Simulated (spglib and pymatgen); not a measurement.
```cif
data_Cl6LiRb2Ru
_chemical_formula_sum 'Rb2 Li1 Ru1 Cl6'
_space_group_name_H-M_alt 'P-3m1'
_space_group_IT_number 164
_space_group_name_Hall '-P 3 2"'
_cell_length_a 7.11325
_cell_length_b 7.11325
_cell_length_c 6.05325
_cell_angle_alpha 90.000
_cell_angle_beta 90.000
_cell_angle_gamma 120.000
loop_
_atom_site_label
_atom_site_type_symbol
_atom_site_symmetry_multiplicity
_atom_site_Wyckoff_symbol
_atom_site_fract_x
_atom_site_fract_y
_atom_site_fract_z
_atom_site_occupancy
Rb1 Rb 2 d 0.33333 0.66667 0.24676 1
Li1 Li 1 a 0.00000 0.00000 0.00000 1
Ru1 Ru 1 b 0.00000 0.00000 0.50000 1
Cl1 Cl 6 i 0.31496 0.15748 0.26901 1
```

Question: With the formal charges Rb +1, Li +1, Ru +3, Cl -1, give the electrostatic site potentials and the Ewald energy per formula unit.

Answer: Ewald energy -76.30 eV per Rb2LiRuCl6 (-7362 kJ/mol). Potentials: Rb (2d) -7.96 V, Li (1a) -8.30 V, Ru (1b) -22.98 V, Cl (6i) 9.91 V (zero of potential: the cell average). This is the point-charge term alone, without repulsion, polarisation or covalency.

Structure: Materials Project mp-1206553, relaxed with DFT. Analysis: spglib and pymatgen, 0.01 Å.
